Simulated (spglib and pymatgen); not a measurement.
## ZnCoF$_{6}$: one structure

```
ZnCoF6
1.0
    2.43864     1.40795     4.32525
   -2.43864     1.40795     4.32525
    0.00000    -2.81589     4.32525
Zn Co F
1 1 6
Direct
  0.50000   0.50000   0.50000
  0.00000   0.00000   0.00000
  0.22952   0.62794   0.90521
  0.77048   0.37206   0.09479
  0.62794   0.90521   0.22952
  0.37206   0.09479   0.77048
  0.90521   0.22952   0.62794
  0.09479   0.77048   0.37206
```

Give the reciprocal lattice vectors (with 2π) and the volume of the Brillouin zone.

rows in 1/Å:
```
 1.2883   0.7438   0.4842
-1.2883   0.7438   0.4842
 0.0000  -1.4876   0.4842
```

Zone volume 2.784 Å⁻³.

How many irreducible k-points remain of a Γ-centred 8×8×8 mesh, with time reversal?

90 of 512.

Structure: Materials Project mp-1392030, relaxed with DFT. By spglib and pymatgen, symprec 0.01 Å.
